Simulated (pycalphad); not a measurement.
An equivalent pycalphad script:

```python
from pycalphad import Database, equilibrium, calculate, variables as v
import numpy as np
db = Database('COST507.tdb')
comps = ['CR', 'ZN', 'VA']
phases = ['BCC_A2', 'CRZN13', 'CRZN17', 'HCP_ZN', 'LIQUID']
eq = equilibrium(db, comps, phases, {v.X('ZN'): 0.0045, v.T: np.arange(1450, 349, -40), v.P: 101325, v.N: 1}, output=['HM', 'SM'])
```

All values are pycalphad results on the COST 507 light-alloy database (1999) (1 atm), not direct measurements. No gas phase is included, though pure Zn would boil below 1177 °C. The data set is of 1999 and partly superseded. Amounts are mole fractions of atoms. Diffusion is slow at the low end, where real alloys seldom reach equilibrium.

Results at three of the temperatures:

```
T = 1250.00 K, P = 101325 Pa, N = 1 mol of atoms
G = -51805 J/mol, H = 27862 J/mol, S = 63.73 J/(mol K)  (SER reference)
chemical potentials (J/mol): Cr -51669, Zn -82006
phase             fraction      x(Cr)      x(Zn)
BCC_A2              0.9952     1.0000   3.58e-05
LIQUID              0.0048     0.0749     0.9251
```

```
T = 1130.00 K, P = 101325 Pa, N = 1 mol of atoms
G = -44367 J/mol, H = 23685 J/mol, S = 60.22 J/(mol K)  (SER reference)
chemical potentials (J/mol): Cr -44248, Zn -70652
phase             fraction      x(Cr)      x(Zn)
BCC_A2              0.9953     1.0000   3.85e-05
LIQUID              0.0047     0.0428     0.9572
```

```
T = 1010.00 K, P = 101325 Pa, N = 1 mol of atoms
G = -37359 J/mol, H = 19749 J/mol, S = 56.54 J/(mol K)  (SER reference)
chemical potentials (J/mol): Cr -37257, Zn -59825
phase             fraction      x(Cr)      x(Zn)
BCC_A2              0.9954     1.0000   4.16e-05
LIQUID              0.0046     0.0226     0.9774
```

Changes of the phase set, refined by bisection:

```tsv
T (°C)	phases above	phases below
490.4	BCC_A2 + LIQUID	BCC_A2 + CRZN13
```

Database names, with the compositions (at.%) that they take in these runs: CRZN13: Zn 93 Cr 7. BCC_A2 is bcc.
